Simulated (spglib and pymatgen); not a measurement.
**Sn(SbTe$_{2}$)$_{2}$ structure problem**

This cell was written in a non-standard basis with a shifted origin.

```
Sn(SbTe2)2
1.0
    0.00000     0.00000   -42.66527
    0.00000     2.51789   -14.22176
    2.18055     3.77683     0.00000
Sb Sn Te
2 1 4
Direct
  0.65227   0.91879   0.16803
  0.50056   0.91879   0.16803
  0.07642   0.91879   0.16803
  0.20603   0.91879   0.16803
  0.78745   0.91879   0.16803
  0.36538   0.91879   0.16803
  0.94680   0.91879   0.16803
```

Task: Find the space group, the conventional cell and the occupied Wyckoff positions.

Result: Trigonal, point group -3m, Pearson symbol hR7; the primitive cell holds 7 atoms. Sites, in one of the equivalent choices of origin:

Space group R-3m, hexagonal axes (No. 166); a = 4.3611 Å, b = 4.3611 Å, c = 42.6653 Å, α = 90.00°, β = 90.00°, γ = 120.00°

```tsv
atom	site	symmetry	x	y	z
Sn	3a	-3m	0.0000	0.0000	0.0000
Sb	6c	3m	0.0000	0.0000	0.4241
Te	6c	3m	0.0000	0.0000	0.1296
Te	6c	3m	0.0000	0.0000	0.2890
```

Coordinates from mp-27947 of the Materials Project (computed, not measured). By spglib and pymatgen, symprec 0.01 Å.
